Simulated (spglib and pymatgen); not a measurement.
# Ba2DyCl7 in P2₁/c

Space group P2₁/c (No. 14); a = 6.859 Å, b = 15.630 Å, c = 10.590 Å, α = 90.00°, β = 90.61°, γ = 90.00°

| atom | site | symmetry | x | y | z |
|---|---|---|---|---|---|
| Ba | 4e | 1 | 0.2353 | 0.2798 | 0.4511 |
| Ba | 4e | 1 | 0.7650 | 0.4392 | 0.1765 |
| Dy | 4e | 1 | 0.7176 | 0.1272 | 0.2183 |
| Cl | 4e | 1 | 0.3712 | 0.0707 | 0.1236 |
| Cl | 4e | 1 | 0.0131 | 0.6050 | 0.0856 |
| Cl | 4e | 1 | 0.2052 | 0.4598 | 0.2875 |
| Cl | 4e | 1 | 0.2088 | 0.8605 | 0.0285 |
| Cl | 4e | 1 | 0.0117 | 0.7574 | 0.3018 |
| Cl | 4e | 1 | 0.5005 | 0.2723 | 0.2052 |
| Cl | 4e | 1 | 0.4992 | 0.1044 | 0.4290 |

Q: Generate every atomic position in the conventional cell.

A: 40 atoms, in fractional coordinates:

```csv
atom,x,y,z
Ba,0.2353,0.2202,0.9511
Ba,0.2353,0.2798,0.4511
Ba,0.7647,0.7202,0.5489
Ba,0.7647,0.7798,0.0489
Ba,0.2350,0.5608,0.8235
Ba,0.2350,0.9392,0.3235
Ba,0.7650,0.0608,0.6765
Ba,0.7650,0.4392,0.1765
Dy,0.2824,0.6272,0.2817
Dy,0.2824,0.8728,0.7817
Dy,0.7176,0.1272,0.2183
Dy,0.7176,0.3728,0.7183
Cl,0.3712,0.0707,0.1236
Cl,0.3712,0.4293,0.6236
Cl,0.6288,0.5707,0.3764
Cl,0.6288,0.9293,0.8764
Cl,0.0131,0.6050,0.0856
Cl,0.0131,0.8950,0.5856
Cl,0.9869,0.1050,0.4144
Cl,0.9869,0.3950,0.9144
Cl,0.2052,0.0402,0.7875
Cl,0.2052,0.4598,0.2875
Cl,0.7948,0.5402,0.7125
Cl,0.7948,0.9598,0.2125
Cl,0.2088,0.6395,0.5285
Cl,0.2088,0.8605,0.0285
Cl,0.7912,0.1395,0.9715
Cl,0.7912,0.3605,0.4715
Cl,0.0117,0.7426,0.8018
Cl,0.0117,0.7574,0.3018
Cl,0.9883,0.2426,0.6982
Cl,0.9883,0.2574,0.1982
Cl,0.4995,0.7277,0.7948
Cl,0.4995,0.7723,0.2948
Cl,0.5005,0.2277,0.7052
Cl,0.5005,0.2723,0.2052
Cl,0.4992,0.1044,0.4290
Cl,0.4992,0.3956,0.9290
Cl,0.5008,0.6044,0.0710
Cl,0.5008,0.8956,0.5710
```

Coordinates from mp-1214746 of the Materials Project (computed, not measured). (spglib and pymatgen; tolerance 0.01 Å.)
